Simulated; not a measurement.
These are frozen-core CCSD(T)/cc-pVDZ // PBE-D3(BJ)/def2-SVP values and carry that method's errors. The restricted HF reference is unstable towards unrestricted orbitals.

Input for the program:
```yaml
crystal:
  periodic: [false, false, false]
  atoms:
    - { symbol: B, position_ang: [-2.37108, 2.139358, -0.165312] }
    - { symbol: C, position_ang: [-1.250683, 1.085304, -0.069123] }
    - { symbol: C, position_ang: [0.086692, 1.486286, 0.055203] }
    - { symbol: C, position_ang: [1.132133, 0.532166, 0.141264] }
    - { symbol: C, position_ang: [2.508237, 0.88137, 0.268034] }
    - { symbol: C, position_ang: [3.476096, -0.10905, 0.34577] }
    - { symbol: C, position_ang: [3.102318, -1.480702, 0.299532] }
    - { symbol: C, position_ang: [1.76973, -1.850912, 0.176671] }
    - { symbol: C, position_ang: [0.752245, -0.85905, 0.094813] }
    - { symbol: N, position_ang: [-0.550858, -1.262944, -0.02465] }
    - { symbol: C, position_ang: [-1.509173, -0.344491, -0.103231] }
    - { symbol: Si, position_ang: [-3.27709, -1.063306, -0.266719] }
    - { symbol: H, position_ang: [-2.090917, 3.32377, -0.128239] }
    - { symbol: H, position_ang: [-3.537129, 1.811096, -0.279303] }
    - { symbol: H, position_ang: [0.335038, 2.560742, 0.086381] }
    - { symbol: H, position_ang: [2.78619, 1.946644, 0.302664] }
    - { symbol: H, position_ang: [4.537926, 0.162234, 0.443591] }
    - { symbol: H, position_ang: [3.882263, -2.254919, 0.362333] }
    - { symbol: H, position_ang: [1.454598, -2.903583, 0.138756] }
    - { symbol: H, position_ang: [-3.924083, -0.621233, -1.552084] }
    - { symbol: H, position_ang: [-3.162022, -2.558682, -0.255124] }
    - { symbol: H, position_ang: [-4.150427, -0.620096, 0.876519] }
basis:
  gaussian: { orbitals: cc-pVDZ }
correlation:
  method: ccsd_t
```

Output:

```
Functional definition: HF
2071 factors; integrals over basis functions are off by at most 1.1e-3 eV
mean field evaluation 1: about -19442.4772 eV, gradient 3.9e1 eV
mean field evaluation 2: about -19443.0226 eV, gradient 3.9e1 eV
mean field evaluation 4: about -19448.4027 eV, gradient 6.3e0 eV
mean field evaluation 8: about -19448.5144 eV, gradient 3.4e-1 eV
mean field evaluation 16: about -19442.4764 eV, gradient 3.9e1 eV
mean field -19448.51560265 eV, -714.7197657200 hartree, gradient 1.9e-6 eV, S^2 0.000000; 0 other end points of the search recorded, 0 dependent functions left out; unrestricted orbitals would lower it
16 core orbitals not correlated
reference -19448.51560265 eV, -714.7197657200 hartree; 29, 29 occupied and 177, 177 virtual orbitals, 2071 factors
second order -40.96491137 eV of doubles, -0.00000000 eV of singles
cycle   1  -41.25425317 eV  change   -2.9e-1 eV  update   1.8e-1
cycle   2  -42.59801796 eV  change    -1.3e0 eV  update   5.8e-2
cycle   3  -42.91492832 eV  change   -3.2e-1 eV  update   2.7e-2
cycle   4  -42.91649270 eV  change   -1.6e-3 eV  update   8.3e-3
cycle   5  -42.91683440 eV  change   -3.4e-4 eV  update   4.6e-3
cycle   6  -42.91886607 eV  change   -2.0e-3 eV  update   1.5e-3
cycle   7  -42.91838926 eV  change    4.8e-4 eV  update   7.4e-4
cycle   8  -42.91826003 eV  change    1.3e-4 eV  update   3.2e-4
cycle   9  -42.91838048 eV  change   -1.2e-4 eV  update   1.2e-4
cycle  10  -42.91839751 eV  change   -1.7e-5 eV  update   5.7e-5
perturbative correction -2.01929889 eV, -0.0742078656 hartree
Total energy: -19493.45329905 eV, -716.3711956029 hartree
```

Cost: roughly 16 core-minutes.
